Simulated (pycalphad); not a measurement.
An equivalent pycalphad script:

```python
from pycalphad import Database, equilibrium, calculate, variables as v
import numpy as np
db = Database('COST507.tdb')
comps = ['MG', 'CR', 'VA']
phases = ['BCC_A2', 'HCP_A3', 'LIQUID']
eq = equilibrium(db, comps, phases, {v.X('CR'): 0.0128, v.T: np.arange(1650, 349, -40), v.P: 101325, v.N: 1}, output=['HM', 'SM'])
```

Source of the numbers: pycalphad with the COST 507 light-alloy database (1999); pressure 1 atm. No gas phase is included, though pure Mg would boil below 1377 °C. The data set is of 1999 and partly superseded. Phase fractions are per mole of atoms. Diffusion is slow at the low end, where real alloys seldom reach equilibrium.

Results at three of the temperatures:

```
T = 1370.00 K, P = 101325 Pa, N = 1 mol of atoms
G = -77104 J/mol, H = 41481 J/mol, S = 86.56 J/(mol K)  (SER reference)
chemical potentials (J/mol): Mg -77333, Cr -59504
phase             fraction      x(Mg)      x(Cr)
LIQUID              0.9875     0.9997   0.000349
BCC_A2              0.0125   4.51e-05     1.0000
```

```
T = 930.00 K, P = 101325 Pa, N = 1 mol of atoms
G = -41764 J/mol, H = 26349 J/mol, S = 73.24 J/(mol K)  (SER reference)
chemical potentials (J/mol): Mg -41880, Cr -32848
phase             fraction      x(Mg)      x(Cr)
LIQUID              0.9872     1.0000   4.21e-06
BCC_A2              0.0128   5.67e-05     0.9999
```

```
T = 810.00 K, P = 101325 Pa, N = 1 mol of atoms
G = -34259 J/mol, H = 14193 J/mol, S = 59.82 J/(mol K)  (SER reference)
chemical potentials (J/mol): Mg -34358, Cr -26634
phase             fraction      x(Mg)      x(Cr)
HCP_A3              0.9872     1.0000   3.43e-05
BCC_A2              0.0128   5.39e-05     0.9999
```

Changes of the phase set, refined by bisection:

```tsv
T (°C)	phases above	phases below
649.9	BCC_A2 + LIQUID	BCC_A2 + HCP_A3
```

BCC_A2 is bcc; HCP_A3 is hcp.
